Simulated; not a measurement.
# Fermi-contact shifts in LiMnF3

How far does Mn shift the 7Li and 19F resonances of LiMnF3 at 330 K?

Program: an electronic-structure code. Level of theory: DFT, PBEsol+U, plane-wave PAW, default files (PAW set soft_2), collinear spin, scalar-relativistic. Results are calculated unless marked as measured.

## (1) The starting structure

Symmetry: Cmc2_1, No. 36, orthorhombic system. Conventional cell: a = 5.462 Å, b = 10.794 Å, c = 5.478 Å, α = 90.00°, β = 90.00°, γ = 90.00°. Nearest to Mn lie 5 F at 1.94 to 2.14 Å. Nearest to F lie 2 Li at 2.07 to 2.08 Å and 2 Mn at 2.14 Å. Nearest to F lie 1 Li at 1.80 Å and 1 Mn at 1.94 Å. Nearest to Li lie 5 F at 1.80 to 2.08 Å. Farther neighbours and most contacts between anions are not listed.

The cell is a computed entry of the Materials Project; it need not be the form that is stable at ambient conditions. The atoms were relaxed beforehand at this level of theory at fixed cell, with all moments parallel.

## (2) All moments parallel

With all Mn moments parallel, the spin density at each nucleus is that of the fully magnetised paramagnet. A Hubbard U holds the open shell closer to the ion than the plain functional does, which changes how much spin reaches the ligands.

input.yaml reads:

```yaml
crystal:
  lattice:
    - [2.731004, -5.396975, 0.0]
    - [2.731004, 5.396975, 0.0]
    - [0.0, 0.0, 5.477723]
  atoms:
    - { symbol: Mn, position: [0.0853144269, 0.9146855731, 0.4888155424], spin: 5.0 }
    - { symbol: Mn, position: [0.9146855731, 0.0853144269, 0.9888155424], spin: 5.0 }
    - { symbol: F, position: [0.248825195, 0.2481753139, 0.2379026427] }
    - { symbol: F, position: [0.2646640175, 0.7353359825, 0.4815061456] }
    - { symbol: F, position: [0.2481753139, 0.248825195, 0.7379026427] }
    - { symbol: F, position: [0.7518246861, 0.751174805, 0.2379026427] }
    - { symbol: F, position: [0.7353359825, 0.2646640175, 0.9815061456] }
    - { symbol: F, position: [0.751174805, 0.7518246861, 0.7379026427] }
    - { symbol: Li, position: [0.4309690089, 0.5690309911, 0.4883740266] }
    - { symbol: Li, position: [0.5690309911, 0.4309690089, 0.9883740266] }
magnetization:
  spin_polarized: true
kpoints:
  mp_grid: { grid: [4, 4, 4] }
scf:
  lower_state_search: "off"
  occupations: { method: fermi_dirac, width: 0.02 }
hamiltonian:
  xc: pbesol
  hubbard: [{ species: Mn, l: d, u_eff: 3.9 }]
output:
  efg:
    contact_densities: true
    quadrupole_moments_barn: { Mn: 0.33, Li: -0.0401 }
  forces: false
  write_density: true
  write_potential: true
  elf: true
  volumetric_format: npy
```

Launch:

```sh
> dft run input.yaml --threads 4 --pin off --max-ram 8192MiB --backend cpu --events-out ev --progress --plain --runs-dir out
```

Numbers of over 12 decimals in the logs are rounded to 6 here.

The program printed:

```text
[a pick of lines, long numbers rounded; other set-up, energy and force rows are left out]
Functional definition: PBEsol
Crystal: 10 atoms, lattice volume = 161.474 Å³
Basis set: ecut = 420 eV, 3129 PW (Γ)
Symmetry: 4 space group operations
Magnetic group: BNS 36.172 (UNI 270), of the structure as read, at distance tolerance 5.4e-5 Å
k-points: 21 of 64 (time reversal used)
Functional: x = pbesol(κ = 0.804, μ = 0.123457), c = pbesol(β = 0.046)
SCF iter   1: F=—  HF=-12998.174769 eV  |F-HF|=—  |Δ(HF+E_count)|=         —  Δρ=4.81e-1 (↑2.03e-1 ↓4.81e-1)  dr2=7.73e2  dr2_m=4.53e1  M=1.799 μB ∫|m|=2.135 μB  β_m=0.30  ethr=3.10e-3  ⟨swp⟩=6.8  Hψ=9086  notcnv=0  defer=6
preconditioner: auto → none  [metal: Δε(μ)=0.012 eV  Ē_g=13.808 eV  σ=0.020 eV  W_gap=0.14  n_scr=38 (ndim 8)  ℏωp=22.3 eV  f_vac=0.204  D(μ)=9.39/eV (n_scr^D=82)  sad-step TF]
SCF iter   2: F=—  HF=-12962.546371 eV  |F-HF|=—  |Δ(HF+E_count)|=    3.56e1  Δρ=9.96e-2 (↑9.96e-2 ↓9.08e-2)  dr2=3.24e1  dr2_m=1.77e-1  M=10.000 μB ∫|m|=10.000 μB  β_m=0.30  ethr=3.10e-3  ⟨swp⟩=4.7  Hψ=7156  notcnv=0  defer=203
preconditioner: auto → Resta (q_TF=auto, 2.417 Å⁻¹)  ε∞=3.1  [insulator: Δε(μ)=2.277 eV  Ē_g=14.992 eV  σ=0.020 eV  W_gap=1.00  n_scr=38 (ndim 8)  ℏωp=21.5 eV  f_vac=0.169  D(μ)=0.00/eV (n_scr^D=0)  ε∞_Penn≈3.1]
SCF iter   3: F=—  HF=-12954.610440 eV  |F-HF|=—  |Δ(HF+E_count)|=    7.94e0  Δρ=5.13e-2 (↑5.05e-2 ↓5.13e-2)  dr2=1.05e1  dr2_m=9.37e-2  M=10.000 μB ∫|m|=10.001 μB  β_m=0.30  ethr=3.10e-3  ⟨swp⟩=3.1  Hψ=4899  notcnv=0  defer=235
SCF iter   4: F=—  HF=-12952.188374 eV  |F-HF|=—  |Δ(HF+E_count)|=    2.42e0  Δρ=2.43e-2 (↑1.94e-2 ↓2.43e-2)  dr2=1.97e0  dr2_m=1.28e-1  M=10.000 μB ∫|m|=10.001 μB  β_m=0.41  ethr=3.10e-3  ⟨swp⟩=2.9  Hψ=4837  notcnv=0  defer=249
SCF iter   5: F=—  HF=-12952.376151 eV  |F-HF|=—  |Δ(HF+E_count)|=   1.88e-1  Δρ=1.04e-2 (↑8.66e-3 ↓1.04e-2)  dr2=2.72e-1  dr2_m=5.22e-2  M=10.000 μB ∫|m|=10.003 μB  β_m=0.71  ethr=2.53e-3  ⟨swp⟩=2.6  Hψ=4206  notcnv=0  defer=251
SCF iter   6: F=—  HF=-12952.645548 eV  |F-HF|=—  |Δ(HF+E_count)|=   2.69e-1  Δρ=4.00e-3 (↑3.99e-3 ↓4.00e-3)  dr2=7.45e-2  dr2_m=1.59e-4  M=10.000 μB ∫|m|=10.007 μB  β_m=0.68  ethr=3.49e-4  ⟨swp⟩=3.0  Hψ=4474  notcnv=0  defer=246
SCF iter   7: F=—  HF=-12952.639918 eV  |F-HF|=—  |Δ(HF+E_count)|=   5.63e-3  Δρ=1.36e-3 (↑1.36e-3 ↓1.15e-3)  dr2=9.52e-3  dr2_m=2.00e-4  M=10.000 μB ∫|m|=10.008 μB  β_m=0.70  ethr=9.55e-5  ⟨swp⟩=3.0  Hψ=4143  notcnv=0  defer=246
SCF iter   8: F=—  HF=-12952.648044 eV  |F-HF|=—  |Δ(HF+E_count)|=   8.13e-3  Δρ=5.04e-4 (↑5.04e-4 ↓4.66e-4)  dr2=1.67e-3  dr2_m=5.80e-6  M=10.000 μB ∫|m|=10.008 μB  β_m=0.85  ethr=1.22e-5  ⟨swp⟩=3.1  Hψ=4080  notcnv=0  defer=242
SCF iter   9: F=—  HF=-12952.651629 eV  |F-HF|=—  |Δ(HF+E_count)|=   3.58e-3  Δρ=2.03e-4 (↑2.03e-4 ↓1.30e-4)  dr2=2.52e-4  dr2_m=6.53e-6  M=10.000 μB ∫|m|=10.008 μB  β_m=0.93  ethr=2.14e-6  ⟨swp⟩=3.0  Hψ=3780  notcnv=0  defer=242
SCF iter  10: F=—  HF=-12952.652332 eV  |F-HF|=—  |Δ(HF+E_count)|=   7.03e-4  Δρ=1.23e-4 (↑1.05e-4 ↓1.23e-4)  dr2=6.27e-5  dr2_m=4.00e-7  M=10.000 μB ∫|m|=10.007 μB  β_m=0.81  ethr=3.23e-7  ⟨swp⟩=2.9  Hψ=3575  notcnv=0  defer=242
SCF iter  11: F=—  HF=-12952.652297 eV  |F-HF|=—  |Δ(HF+E_count)|=   3.51e-5  Δρ=2.40e-5 (↑2.40e-5 ↓1.55e-5)  dr2=2.39e-6  dr2_m=1.23e-7  M=10.000 μB ∫|m|=10.008 μB  β_m=0.90  ethr=8.04e-8  ⟨swp⟩=2.0  Hψ=3313  notcnv=0  defer=242
SCF iter  12: F=—  HF=-12952.652302 eV  |F-HF|=—  |Δ(HF+E_count)|=   5.20e-6  Δρ=4.79e-6 (↑4.79e-6 ↓3.99e-6)  dr2=1.44e-7  dr2_m=2.53e-9  M=10.000 μB ∫|m|=10.007 μB  β_m=0.95  ethr=3.07e-9  ⟨swp⟩=2.0  Hψ=3008  notcnv=0  defer=242
SCF iter  13: F=-12952.652302 eV  HF=-12952.652302 eV  |F-HF|=9.83e-9  |Δ(HF+E_count)|=   3.22e-7  Δρ=9.64e-7 (↑9.64e-7 ↓8.65e-7)  dr2=4.43e-9  dr2_m=9.14e-11  M=10.000 μB ∫|m|=10.007 μB  ethr=1.28e-10  ⟨swp⟩=11.4  Hψ=9287  notcnv=0
SCF 1 converged in 13 iterations: F = -12952.652302 eV  dr2 = 4.43e-9
SCF converged after 13 iterations
Magnetization: 10.0000 μB (44.0000 up, 34.0000 down)
Absolute magnetization: 10.0083 μB (∫|ρ↑−ρ↓|, with the PAW one-centre terms)
Per-site moments (μB) at R_I (Å): [(3.997005, 0.798726), (3.997005, 0.798726), (0.046510, 0.855905), (0.037628, 0.740636), (0.046510, 0.855905), (0.046510, 0.855905), (0.037628, 0.740636), (0.046510, 0.855905), (0.00110959, 0.740636), (0.00110959, 0.740636)]
Free energy (F): -12952.652302 eV
Fermi energy:    2.678496 eV
--- PAW observables at the nuclei: V_zz in 10²¹ V/m², potentials from the cell's mean, atoms counted from 1 ---
  atom   1  Mn V_zz =    -4.285173   η = 0.0293   by run symmetry: allowed   C_q = -34.1930 MHz
            electrostatic potential = -3021.436224 V   contact ρ = 87571.733820 e/Å³   contact ρ_s (e/Å³): all electrons -4.539742, valence +5.471359
  atom   2  Mn V_zz =    -4.285173   η = 0.0293   by run symmetry: allowed   C_q = -34.1930 MHz
            electrostatic potential = -3021.436224 V   contact ρ = 87571.733820 e/Å³   contact ρ_s (e/Å³): all electrons -4.539742, valence +5.471359
  atom   3  F  V_zz =    -3.796861   η = 0.4765   by run symmetry: allowed
            electrostatic potential = -732.472724 V   contact ρ = 3108.988828 e/Å³   contact ρ_s (e/Å³): all electrons +0.633212, valence +0.753982
  atom   4  F  V_zz =    +6.976033   η = 0.0018   by run symmetry: allowed
            electrostatic potential = -733.502720 V   contact ρ = 3108.521435 e/Å³   contact ρ_s (e/Å³): all electrons +0.186461, valence +0.277029
  atom   5  F  V_zz =    -3.796861   η = 0.4765   by run symmetry: allowed
            electrostatic potential = -732.472724 V   contact ρ = 3108.988828 e/Å³   contact ρ_s (e/Å³): all electrons +0.633212, valence +0.753982
  atom   6  F  V_zz =    -3.796861   η = 0.4765   by run symmetry: allowed
            electrostatic potential = -732.472724 V   contact ρ = 3108.988828 e/Å³   contact ρ_s (e/Å³): all electrons +0.633212, valence +0.753982
  atom   7  F  V_zz =    +6.976033   η = 0.0018   by run symmetry: allowed
            electrostatic potential = -733.502720 V   contact ρ = 3108.521435 e/Å³   contact ρ_s (e/Å³): all electrons +0.186461, valence +0.277029
  atom   8  F  V_zz =    -3.796861   η = 0.4765   by run symmetry: allowed
            electrostatic potential = -732.472724 V   contact ρ = 3108.988828 e/Å³   contact ρ_s (e/Å³): all electrons +0.633212, valence +0.753982
  atom   9  Li V_zz =    -0.081402   η = 0.2402   by run symmetry: allowed   C_q = +0.0789 MHz
            electrostatic potential = -164.626918 V   contact ρ = 92.910805 e/Å³   contact ρ_s (e/Å³): all electrons +0.010842, valence +0.010788
  atom  10  Li V_zz =    -0.081402   η = 0.2402   by run symmetry: allowed   C_q = +0.0789 MHz
            electrostatic potential = -164.626918 V   contact ρ = 92.910805 e/Å³   contact ρ_s (e/Å³): all electrons +0.010842, valence +0.010788
--- Band table (eV; the first three rows and the last of 42) ---
  k-point 0 ↑: bands = ["-78.3468", "-78.3456", "-47.2643", "-47.2557", "-47.2522", "-47.2499", "-47.1972", "-47.1915", "-41.1420", "-41.1340", "-21.0418", "-20.7396", "-20.7289", "-20.4970", "-19.6905", "-19.6714", "-4.4009", "-4.3381", "-4.1768", "-4.1645", "-3.6848", "-3.5168", "-3.1683", "-3.0106", "-2.6839", "-2.6491", "-2.5561", "-2.4704", "-2.2385", "-1.6731", "-1.4625", "-1.4273", "-1.3434", "-1.3360", "-1.3216", "-1.1316", "-0.0193", "0.0396", "0.1080", "0.1114", "0.1506", "0.1617", "0.6397", "0.7460", "4.5762", "9.1383", "9.5390", "9.8693", "9.8764", "9.9749", "10.7605", "11.4595", "11.7807", "12.5321"]
  k-point 1 ↑: bands = ["-78.3466", "-78.3458", "-47.2624", "-47.2552", "-47.2527", "-47.2522", "-47.1961", "-47.1921", "-41.1408", "-41.1351", "-20.9993", "-20.7855", "-20.6965", "-20.5326", "-19.6875", "-19.6740", "-4.3153", "-4.2990", "-4.0275", "-4.0079", "-3.6790", "-3.4290", "-3.1956", "-2.9374", "-2.9084", "-2.8758", "-2.6483", "-2.3786", "-2.1315", "-1.7616", "-1.7077", "-1.7068", "-1.4432", "-1.2272", "-1.1129", "-1.1027", "0.0323", "0.0857", "0.0929", "0.1191", "0.1539", "0.2183", "0.5606", "0.5711", "5.0146", "7.6681", "9.6491", "10.3181", "10.3769", "10.7946", "11.1270", "11.5053", "11.7303", "11.9780"]
  k-point 2 ↑: bands = ["-78.3462", "-78.3462", "-47.2575", "-47.2575", "-47.2540", "-47.2540", "-47.1939", "-47.1939", "-41.1380", "-41.1380", "-20.8942", "-20.8942", "-20.6161", "-20.6161", "-19.6806", "-19.6806", "-4.2809", "-4.2809", "-3.7314", "-3.7314", "-3.4619", "-3.4619", "-3.2809", "-3.2809", "-2.9246", "-2.9246", "-2.6767", "-2.6767", "-1.8879", "-1.8879", "-1.8804", "-1.8804", "-1.3215", "-1.3215", "-1.0681", "-1.0681", "0.0364", "0.0364", "0.1861", "0.1861", "0.2676", "0.2676", "0.3755", "0.3755", "6.1323", "6.1323", "10.2289", "10.2289", "11.1326", "11.1326", "11.2539", "11.2539", "11.6883", "11.6883"]
  k-point 20 ↓: bands = ["-73.3158", "-73.3158", "-42.3149", "-42.3149", "-42.3083", "-42.3083", "-42.2613", "-42.2613", "-41.1347", "-41.1347", "-20.7695", "-20.7695", "-20.4685", "-20.4685", "-19.5514", "-19.5514", "-3.5869", "-3.5869", "-2.9484", "-2.9484", "-2.6291", "-2.6291", "-2.4642", "-2.4642", "-2.0973", "-2.0973", "-1.9358", "-1.9358", "-1.5499", "-1.5499", "-0.9440", "-0.9440", "-0.8968", "-0.8968", "6.7433", "6.7433", "6.8216", "6.8216", "7.0999", "7.0999", "7.1085", "7.1085", "7.2848", "7.2848", "8.0148", "8.0148", "8.6541", "8.6541", "11.5742", "11.5742", "12.0562", "12.0562", "14.1156", "14.1156"]
Occupation matrices written to <dir>
```

The job ended after 26 s (4 threads of Arm Neoverse N1, shared host; peak memory 0.68 GiB; 97 s of CPU time).

The cell holds 10.00 μB on 2 Mn, so S = 2.50. The contact field is B = (2μ₀/3) μB ρ_s, 7.769 T for 1 e/Å³, and A_iso = γB/(2πS) sums over all ions. The valence part leaves out the polarisation of the shells that the files keep in the core (H has none; for Li and Na most or all inner electrons count as valence):

```csv
site,atom,atoms in cell,links to Mn,field (T),valence part (T),A_iso (MHz)
Li,9,2,"7 Mn through links of 99° (4), 133° (4) and 178° (1)",0.0842,0.0838,0.558
F(1),3,4,bonded to 2 Mn at 2.14 Å,4.92,5.86,78.9
F(2),4,2,bonded to 1 Mn at 1.94 Å,1.45,2.15,23.2
```

Spin density in the bc plane of the conventional cell at fractional x = 0.000, with atoms of Mn and F and Li within 0.2 Å of it.

Ten even steps from '_' (0.0 e/Å³) to '@' (8.1 e/Å³), each cell a mean:
```
__::##++..__________________________________________________
____::..____________________________________________________
____________________________________________________________
____________________________________________________________
____________________________________________________________
______________________________________________________..____
____________________________________________________::++--__
____________________________________________________==@@**..
____________________________________________________::==--__
____________________________________________________________
____________________________________________________________
____________________________________________________________
____________________________________________________________
__..::..____________________________________________________
__--%%**..__________________________________________________
```
Columns run along b (10.8 Å), rows up along c (5.5 Å), edges of the conventional cell, whose origin can differ from the input's. Atoms in or near the plane, at fractional coordinates: Mn at (0.91, 0.49), Mn at (0.09, 0.99), F at (0.74, 0.48), F at (0.26, 0.98), Li at (0.57, 0.49), Li at (0.43, 0.99).

(Part 1 of 2 ends here.)

[Logs are printed without paths, hosts, clocks, repeated set-up lines and the standing remarks that a program may print on its own settings, such as how far it seeks lower states.]

[Hosts, paths, dates, database ids (printed as entryN), source tags and the programs' standing remarks are cut or masked in the printed files.]
